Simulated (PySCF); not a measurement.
# A small calculation by hand: oscillator strength and radiative lifetime

Si(Cl)2(Br)(Me) (CH₃BrCl₂Si), SMILES C[Si](Cl)(Cl)Br.

Geometry optimised at TPSSh-D3(BJ)/def2-SVP.

TDA-PBE0/def2-SVPD (PySCF 2.14.0) puts the first singlet state with f over 0.02 at 6.82 eV (vertical), with the transition dipole (-0.213, 0.326, 0.000) in atomic units.

Task: Find the oscillator strength, the wavelength and the radiative lifetime that this transition would have in vacuum if emission retraced absorption.

Result: 
|μ|² = 0.1516 au, so |μ| = 0.99 D. ΔE = 6.82/27.211 = 0.2506 hartree. f = (2/3) ΔE |μ|² = 0.025 (the program prints 0.025).
λ = 1239.84/6.82 = 182 nm; ν = 55007 cm⁻¹.
Einstein's coefficient A = 0.6670 ν² f s⁻¹ (ν in cm⁻¹) = 5.1e7 s⁻¹, so τ = 1/A = 20 ns. This state is S2; the lower singlet has f = 0.011. The figure is the radiative limit of this one transition; relaxation, internal conversion, crossing to triplets and a medium change what is measured.
